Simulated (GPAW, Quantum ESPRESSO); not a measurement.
A Quantum ESPRESSO input for a self-consistent single point of SbS2 (P1, 6 atoms in the cell) (DFT, LDA (PZ), plane waves, GBRV 1.5 ultrasoft (LDA) pseudopotentials):

```fortran
&control
   calculation = 'scf'
   prefix = 'SbS2'
   outdir = './tmp/'
   pseudo_dir = './'
   tprnfor = .true.
   tstress = .true.
/
&system
   ibrav = 0
   nat = 6
   ntyp = 2
   ecutwfc = 40
   ecutrho = 200
   occupations = 'smearing'
   smearing = 'gaussian'
   degauss = 0.0073499
/
&electrons
   conv_thr = 1.0e-11
/
ATOMIC_SPECIES
Sb   121.7600  sb_lda_v1.4.uspp.F.UPF
S     32.0600  s_lda_v1.4.uspp.F.UPF
CELL_PARAMETERS bohr
  -5.727221312     5.727221312    10.955866732
   5.727221312    -5.727221312    10.955866732
   5.727221312     5.727221312   -10.955866732
ATOMIC_POSITIONS crystal
Sb    0.754933000    0.251213000    0.510187000
Sb    0.006291000    0.004279000    0.021238000
S     0.884850000    0.911469000    0.537173000
S     0.087681000    0.618862000    0.939363000
S     0.351253000    0.335733000    0.454164000
S     0.664993000    0.128444000    0.037876000
K_POINTS automatic
3 3 4  0 0 0
```

Q: Give the GPAW input for the same structure, mesh, smearing and functional.

A: This is the input that was run; spellings and numerical settings could be chosen otherwise.

```python
from ase import Atoms
from ase.units import GPa
from gpaw import GPAW

atoms = Atoms(['Sb', 'Sb', 'S', 'S', 'S', 'S'],
              cell=[[-3.030715, 3.030715, 5.797595],
                    [3.030715, -3.030715, 5.797595],
                    [3.030715, 3.030715, -5.797595]],
              scaled_positions=[[0.754933, 0.251213, 0.510187],
                                [0.006291, 0.004279, 0.021238],
                                [0.884850, 0.911469, 0.537173],
                                [0.087681, 0.618862, 0.939363],
                                [0.351253, 0.335733, 0.454164],
                                [0.664993, 0.128444, 0.037876]],
              pbc=True)

calc = GPAW(mode={'name': 'pw', 'ecut': 600},
            xc='LDA',
            kpts={'size': (3, 3, 4), 'gamma': True},
            occupations={'name': 'methfessel-paxton', 'width': 0.1, 'order': 0},
            nbands=-14,
            convergence={'density': 1e-05, 'energy': 1e-05},
            symmetry={'symmorphic': False, 'tolerance': 0.0005},
            maxiter=120)

atoms.calc = calc

energy = atoms.get_potential_energy()
print('Energy (eV):', round(energy, 6))
forces = atoms.get_forces()
print('Forces (eV/Ang):')
print(forces.round(5))
stress = atoms.get_stress()
print('Stress (GPa, Voigt):', (stress / GPa).round(4))
```

Basis settings and potentials, where a program has them, do not carry over. This input uses DFT LDA (Perdew-Wang 92), plane waves, GPAW PAW datasets LDA (gpaw-data 1.0.1). LDA parametrisations can differ slightly between programs.

The starting cell comes from a database of computed structures (which also holds hypothetical and non-ambient phases and stackings), without a prior relaxation at this level. Its atoms were displaced at random from the sites of space group no. 122.
